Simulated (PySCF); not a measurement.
Gas-phase reaction: 2 Mg + 2 NH₂ → 2 MgH₂ + N₂

Method: PySCF energies plus ideal-gas RRHO corrections (1 bar). † marks an energy on the PBE0/def2-TZVP geometry and frequencies; other levels use their own. MP2 and CCSD(T) freeze the core. 6-31G* has spherical d functions here. Open shells (unrestricted): NH₂ (multiplicity 2); the rest are closed-shell singlets. B3LYP is the form with VWN-RPA correlation. For Mg the outer core is correlated in a valence basis, which is rough. MgH₂: computed as isolated molecules; such fragments, hydroxides, amides, oligomers or adducts are transient or little studied in the gas. MP2 isn't extrapolated to the basis-set limit. CCSD(T) isn't extrapolated to the basis-set limit.

```csv
level,"ΔH°(298 K), kJ"
B3LYP/6-31G*,-340
BLYP/def2-TZVP†,-338
CCSD(T)/def2-SVP†,___
CCSD(T)/def2-TZVPP†,-332
MP2/def2-SVP†,-401
PBE/def2-TZVP†,___
LDA/def2-TZVP†,___
ωB97M-V/def2-TZVP†,___
```

Task: Some entries are withheld; supply them.

Result: 
- CCSD(T)/def2-SVP†, ΔH°(298 K), kJ: -348
- PBE/def2-TZVP†, ΔH°(298 K), kJ: -331
- LDA/def2-TZVP†, ΔH°(298 K), kJ: -368
- ωB97M-V/def2-TZVP†, ΔH°(298 K), kJ: -344
